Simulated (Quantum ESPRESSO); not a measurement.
**Collinear magnetic orders of CsGdS2 with Quantum ESPRESSO**

A self-consistent run ends on one state, which hangs on the start. Several orders of CsGdS2 are started in Quantum ESPRESSO and their energies compared.

Method: PBE with U = 4.8 eV on Gd f (atomic projectors); plane waves with SSSP 1.3 efficiency PBE potentials, no spin-orbit coupling, in Quantum ESPRESSO 7.5.

Most raw output is cut from this account.

## Step 1: The starting structure

It takes space group R-3m (No. 166, trigonal). The conventional cell has a = 4.117 Å, b = 4.117 Å, c = 24.041 Å, α = 90.00°, β = 90.00°, γ = 120.00°. Nearest to Cs lie 6 S at 3.38 Å. Nearest to Gd lie 6 S at 2.87 Å. Nearest to S lie 3 Gd at 2.87 Å and 3 Cs at 3.38 Å. Farther neighbours and most contacts between anions are not listed.

The cell comes from the Crystallography Open Database.

## Step 2: Run 1 (ferro +)

The signs are those of the starting moments on the seeded atoms, the atoms that are given a moment.

pw.in reads:

```
&CONTROL
  calculation = 'scf'
  prefix = 'pwscf'
  outdir = './tmp'
  pseudo_dir = './pseudo'
  disk_io = 'nowf'
  tprnfor = .true.
  tstress = .true.
/
&SYSTEM
  ibrav = 0
  nat = 4
  ntyp = 3
  ecutwfc = 50
  ecutrho = 400
  nbnd = 31
  occupations = 'smearing'
  smearing = 'fd'
  degauss = 0.00734986
  nspin = 2
  starting_magnetization(1) = 0
  starting_magnetization(2) = 0.3889
  starting_magnetization(3) = 0
/
&ELECTRONS
  conv_thr = 8d-09
  electron_maxstep = 150
  mixing_beta = 0.3
/
ATOMIC_SPECIES
Cs    132.9055 Cs_pbe_v1.uspp.F.UPF
Gd    157.2500 Gd.paw.z_18.atompaw.wentzcovitch.v1.2.upf
S      32.0600 s_pbe_v1.4.uspp.F.UPF
CELL_PARAMETERS angstrom
   2.0586200000    1.1885448112    8.0136000000
  -2.0586200000    1.1885448112    8.0136000000
   0.0000000000   -2.3770896223    8.0136000000
ATOMIC_POSITIONS crystal
Cs      0.0000000000    0.0000000000    0.0000000000
Gd      0.5000000000    0.5000000000    0.5000000000
S       0.2336000000    0.2336000000    0.2336000000
S       0.7664000000    0.7664000000    0.7664000000
K_POINTS automatic
6 6 6 0 0 0
HUBBARD {atomic}
U Gd-4f 4.8000
```

The run is started by

```bash
$ OMP_NUM_THREADS=1 mpirun -n 4 pw.x -nk 4 -in pw.in > pw.out
```

Elapsed: 3.6 min, on 4 MPI ranks of Arm Neoverse V1, shared host; peak memory 2 GiB.

Spin moment in the atom's sphere by atom:

```
atom  spin moment in the atom's sphere (μB)
 Cs1                                   0.00
 Gd2                                   7.00
  S3                                  -0.04
  S4                                  -0.04
```

Read from the output:

- smearing term TS: 1.55e-5 eV
- pressure: 0.0601 GPa
- magnetization: 7 μB
- absolute magnetization: 7.211 μB
- final state: ferromagnetic

Spin density in the ac plane of the conventional cell at fractional y = 0.000, with atoms of Cs and Gd and S within 0.2 Å of it.

Values in units of 1e0 e/Å³, 24 rows by 14 columns, each cell a mean:
```
0.0 0.0 0.0 0.0 0.0 0.0 0.0 0.0 0.0 0.0 0.0 0.0 0.0 0.0
0.0 0.0 0.0 0.0 0.0 0.0 0.0 0.0 0.0 0.0 0.0 0.0 0.0 0.0
0.0 0.0 0.0 0.0 0.0 0.0 0.0 0.0 0.0 0.0 0.0 0.0 0.0 0.0
0.0 0.0 0.0 0.0 0.0 0.0 0.0 0.0 0.0 0.0 0.0 0.0 0.0 0.0
0.0 0.0 0.0 0.0 0.0 0.0 0.0 0.0 0.0 0.0 0.0 0.0 0.0 0.0
0.0 0.0 0.0 0.0 0.0 0.0 0.0 0.0 0.0 0.0 0.0 0.0 0.0 0.0
0.0 0.0 0.0 0.0 0.0 0.0 0.0 0.0 0.0 0.0 0.0 0.0 0.0 0.0
0.0 0.0 0.0 0.0 0.0 0.0 0.0 0.0 0.0 0.0 0.0 0.0 0.0 0.0
0.0 0.0 0.0 0.0 0.0 0.0 0.0 0.0 0.0 0.0 0.0 0.0 0.0 0.0
0.0 0.0 0.0 0.0 0.0 0.0 0.0 0.0 0.0 0.0 0.0 0.0 0.0 0.0
0.0 0.0 0.0 0.0 0.0 0.0 0.0 0.0 0.0 0.0 0.0 0.0 0.0 0.0
5.5 3.4 1.0 0.1 0.0 0.0 0.0 0.0 0.0 0.0 0.0 0.3 1.9 4.6
3.8 2.3 0.6 0.1 0.0 0.0 0.0 0.0 0.0 0.0 0.0 0.2 1.3 3.1
0.0 0.0 0.0 0.0 0.0 0.0 0.0 0.0 0.0 0.0 0.0 0.0 0.0 0.0
0.0 0.0 0.0 0.0 0.0 0.0 0.0 0.0 0.0 0.0 0.0 0.0 0.0 0.0
0.0 0.0 0.0 0.0 0.0 0.0 0.0 0.0 0.0 0.0 0.0 0.0 0.0 0.0
0.0 0.0 0.0 0.0 0.0 0.0 0.0 0.0 0.0 0.0 0.0 0.0 0.0 0.0
0.0 0.0 0.0 0.0 0.0 0.0 0.0 0.0 0.0 0.0 0.0 0.0 0.0 0.0
0.0 0.0 0.0 0.0 0.0 0.0 0.0 0.0 0.0 0.0 0.0 0.0 0.0 0.0
0.0 0.0 0.0 0.0 0.0 0.0 0.0 0.0 0.0 0.0 0.0 0.0 0.0 0.0
0.0 0.0 0.0 0.0 0.0 0.0 0.0 0.0 0.0 0.0 0.0 0.0 0.0 0.0
0.0 0.0 0.0 0.0 0.0 0.0 0.0 0.0 0.0 0.0 0.0 0.0 0.0 0.0
0.0 0.0 0.0 0.0 0.0 0.0 0.0 0.0 0.0 0.0 0.0 0.0 0.0 0.0
0.0 0.0 0.0 0.0 0.0 0.0 0.0 0.0 0.0 0.0 0.0 0.0 0.0 0.0
```
Columns run along a (4.1 Å), rows up along c (24.0 Å), edges of the conventional cell, whose origin can differ from the input's. Atoms in or near the plane, at fractional coordinates: Cs at (0.00, 0.00), Gd at (0.00, 0.50), S at (0.00, 0.23), S at (0.00, 0.77).

Valence density in the ac plane of the conventional cell at fractional y = 0.000, with atoms of Cs and Gd and S within 0.2 Å of it. It is the smooth field of the valence electrons, not physical close to the nuclei.

Ten steps, logarithmic in the rise over the least value, from '_' (0.01 × 1e0 e/Å³) to '@' (7.86 × 1e0 e/Å³), each cell a mean:
```
++++++==::..______..--==++++
::..........::::..........::
______..::::------::....____
____......::::--::::....____
====--::::::::::::::::--====
++++++==--....__..::--++++++
====--::....____....::--====
______....::----::::....____
________..::::--::::..______
________....::::::....______
::::....::::::--::::::..::::
@@@@##==::........::--**%%@@
@@%%**==::........::--++##@@
........::::::--::::........
________......::....________
______....::----::::..______
..........::::::::::........
======--::..______..::--====
++++++==--....__..::--++++++
------::::::::::::::::::----
______....::::--::::....____
______..::::------::....____
--::::..................::--
++++++==--..______::--++++++
```
Columns run along a (4.1 Å), rows up along c (24.0 Å), edges of the conventional cell, whose origin can differ from the input's. Atoms in or near the plane, at fractional coordinates: Cs at (0.00, 0.00), Gd at (0.00, 0.50), S at (0.00, 0.23), S at (0.00, 0.77).

## Step 3: Run 2, typed as antiferro q=(0,0,1/2) +−

This order needs a doubled cell of 8 atoms. The wavevector q is in fractions of the reciprocal vectors of the crystal's primitive cell, as the cells of these inputs are built from it; moments change sign between cells as cos(2π q·R).

pw.in reads:

```
&CONTROL
  calculation = 'scf'
  prefix = 'pwscf'
  outdir = './tmp'
  pseudo_dir = './pseudo'
  disk_io = 'nowf'
  tprnfor = .true.
  tstress = .true.
/
&SYSTEM
  ibrav = 0
  nat = 8
  ntyp = 4
  ecutwfc = 50
  ecutrho = 400
  nbnd = 51
  occupations = 'smearing'
  smearing = 'fd'
  degauss = 0.00734986
  nspin = 2
  starting_magnetization(1) = 0
  starting_magnetization(2) = 0.3889
  starting_magnetization(3) = -0.3889
  starting_magnetization(4) = 0
/
&ELECTRONS
  conv_thr = 1.6d-08
  electron_maxstep = 150
  mixing_beta = 0.3
/
ATOMIC_SPECIES
Cs    132.9055 Cs_pbe_v1.uspp.F.UPF
Gd1   157.2500 Gd.paw.z_18.atompaw.wentzcovitch.v1.2.upf
Gd2   157.2500 Gd.paw.z_18.atompaw.wentzcovitch.v1.2.upf
S      32.0600 s_pbe_v1.4.uspp.F.UPF
CELL_PARAMETERS angstrom
   2.0586200000    1.1885448112    8.0136000000
  -2.0586200000    1.1885448112    8.0136000000
   0.0000000000   -4.7541792446   16.0272000000
ATOMIC_POSITIONS crystal
Cs      0.0000000000    0.0000000000    0.0000000000
Cs      0.0000000000    0.0000000000    0.5000000000
Gd1     0.5000000000    0.5000000000    0.2500000000
Gd2     0.5000000000    0.5000000000    0.7500000000
S       0.2336000000    0.2336000000    0.1168000000
S       0.2336000000    0.2336000000    0.6168000000
S       0.7664000000    0.7664000000    0.3832000000
S       0.7664000000    0.7664000000    0.8832000000
K_POINTS automatic
6 6 3 0 0 0
HUBBARD {atomic}
U Gd1-4f 4.8000
U Gd2-4f 4.8000
```

Run time: 17 min. Hardware: 4 MPI ranks; peak memory 4.5 GiB.

Spin moment in the atom's sphere by atom:

```
atom  spin moment in the atom's sphere (μB)
 Cs1                                   0.00
 Cs2                                   0.00
 Gd3                                   7.00
 Gd4                                  -7.00
  S5                                  -0.01
  S6                                   0.01
  S7                                  -0.01
  S8                                   0.01
```

Read from the output:

```yaml
smearing_term_ts: 1.85e-5 eV
pressure: 0.066 GPa
magnetization: 0 μB
absolute_magnetization: 14.32 μB
final_state: antiferromagnetic
```

Spin density in the ac plane at fractional y = 0.000, with atoms of Cs within 0.2 Å of it.

Ten even steps from '0' (-4.43 × 1e-3 e/Å³) to '9' (4.43 × 1e-3 e/Å³), each cell a mean:
```
54544555554444444444554
44454455666543233344445
44455545567886422233444
44444554455689975222334
34444444545556789742223
23454444444555445665322
22246765555544444444543
32223589976555454444444
44322235899765545554444
44443322246776554455444
45444433333456655545544
54554444444444555554554
45455444445555555555445
55545544333456766655554
55544454432113577766555
55555445544310024777665
65555555454443210257776
76545555555444554334677
77753234444445555555456
67776410023444545555555
55677764100234454445555
55556677753223445544555
54555566666543344454455
45445555555555444445445
```
Columns run along a (8.4 Å), rows up along c (16.7 Å). Atoms in or near the plane, at fractional coordinates: Cs at (0.00, 0.00), Cs at (0.00, 0.50).

Valence density in the ac plane at fractional y = 0.000, with atoms of Cs within 0.2 Å of it. It is the smooth field of the valence electrons, not physical close to the nuclei.

Ten even steps from '0' (0.0 e/Å³) to '9' (1.1 e/Å³), each cell a mean:
```
76684100011000000000267
68789510012221000000002
01479841001345310000000
00012332100135764100000
01110000000001467531000
01123210000000023443100
00123553100000000122210
00001367631000011000010
00000024665210013432100
00000000234421002699741
52000000001221100279678
88510000000000000015867
76684100011000000000267
68789510012221000000002
01479841001345310000000
00012332100135764100000
01110000000001467531000
01123210000000023443100
00123553100000000122210
00001367631000011000010
00000024665210013432100
00000000234421002699741
52000000001221100279678
88510000000000000015867
```
Columns run along a (8.4 Å), rows up along c (16.7 Å). Atoms in or near the plane, at fractional coordinates: Cs at (0.00, 0.00), Cs at (0.00, 0.50).

## Step 4: Run 3 (no spin polarisation)

pw.in reads:

```
&CONTROL
  calculation = 'scf'
  prefix = 'pwscf'
  outdir = './tmp'
  pseudo_dir = './pseudo'
  disk_io = 'nowf'
  tprnfor = .true.
  tstress = .true.
/
&SYSTEM
  ibrav = 0
  nat = 4
  ntyp = 3
  ecutwfc = 50
  ecutrho = 400
  nbnd = 28
  occupations = 'smearing'
  smearing = 'fd'
  degauss = 0.00734986
/
&ELECTRONS
  conv_thr = 8d-09
  electron_maxstep = 150
  mixing_beta = 0.3
/
ATOMIC_SPECIES
Cs    132.9055 Cs_pbe_v1.uspp.F.UPF
Gd    157.2500 Gd.paw.z_18.atompaw.wentzcovitch.v1.2.upf
S      32.0600 s_pbe_v1.4.uspp.F.UPF
CELL_PARAMETERS angstrom
   2.0586200000    1.1885448112    8.0136000000
  -2.0586200000    1.1885448112    8.0136000000
   0.0000000000   -2.3770896223    8.0136000000
ATOMIC_POSITIONS crystal
Cs      0.0000000000    0.0000000000    0.0000000000
Gd      0.5000000000    0.5000000000    0.5000000000
S       0.2336000000    0.2336000000    0.2336000000
S       0.7664000000    0.7664000000    0.7664000000
K_POINTS automatic
6 6 6 0 0 0
HUBBARD {atomic}
U Gd-4f 4.8000
```

It took 17 min on 4 MPI ranks; peak memory 1.8 GiB.

Residual by cycle:

cycle, log10 residual and a bar from the least value:
```
        1        0.6 ##############################
       15        0.6 #############################
       28        0.4 ###########################
       42        0.5 #############################
       55        0.0 #####################
       69       -1.2 ###
       82       -1.1 #####
       96       -0.4 ###############
      109        0.4 ###########################
      123       -1.2 ###
      136       -1.4 
      150       -0.7 #########
```

After 150 cycles the residual stands at 0.18, against 0.18 at cycle 76 and a least value of 0.035. The cap of 150 cycles in the input ended the loop.

## Step 5: Ranking

An order is kept where moments of 0.15 μB or more survive with the typed signs; meshes match where a doubled cell samples the same k points as the first cell.

Orders:

```
                   start        final state  typed order kept  energy over the lowest (meV a seeded atom)  largest site moment (μB)  net moment (μB a cell of the first run)  mesh matched  CPU time (s)
                 ferro +      ferromagnetic               yes                                      0.1617                         7                                        7           yes         868.5
antiferro q=(0,0,1/2) +-  antiferromagnetic               yes                                           0                         7                                        0           yes          4001
```

## Step 6: Occupations of the corrected shells in the lowest state

Occupations of the Hubbard shells:

```
block  type  shell  spin  electrons                         occupation numbers
    3   Gd1     4f    up      7.011  1.001 1.001 1.001 1.002 1.002 1.002 1.002
    3   Gd1     4f  down     0.0472  0.000 0.003 0.003 0.004 0.011 0.011 0.013
    4   Gd2     4f    up     0.0472  0.000 0.003 0.003 0.004 0.011 0.011 0.013
    4   Gd2     4f  down      7.011  1.001 1.001 1.001 1.002 1.002 1.002 1.002
```

## Step 7: Results

| Quantity | Value |
| --- | --- |
| lowest state found | antiferromagnetic (from antiferro q=(0,0,1/2) +-) |
| largest site moment | 7.00 μB |
| next state with moments | ferromagnetic, 0.162 meV a seeded atom higher |

**Reading.** The two lowest states lie so close that the mesh, the smearing, the functional or spin–orbit coupling could swap them. This is the lowest of 2 collinear or spinless starts, no proof of the ground state. 1 further start did not converge. The 4f shell is half filled, so the spin-only picture is fair. Energies are free energies at an electronic temperature of 1160 K, which lowers moments and differences where the moments are itinerant.

[Logs and program files are shortened in this print: banners, set-up blocks, solver, clock and traceback lines can be left out without a mark of their own.]

[Logs are printed without paths, hosts, clocks, repeated set-up lines and the standing remarks that a program may print on its own settings, such as how far it seeks lower states.]

[Hosts, paths, dates, database ids (printed as entryN), source tags and the programs' standing remarks are cut or masked in the printed files.]

[Where a cell is said to come from a database of computed structures, the database is the Materials Project.]
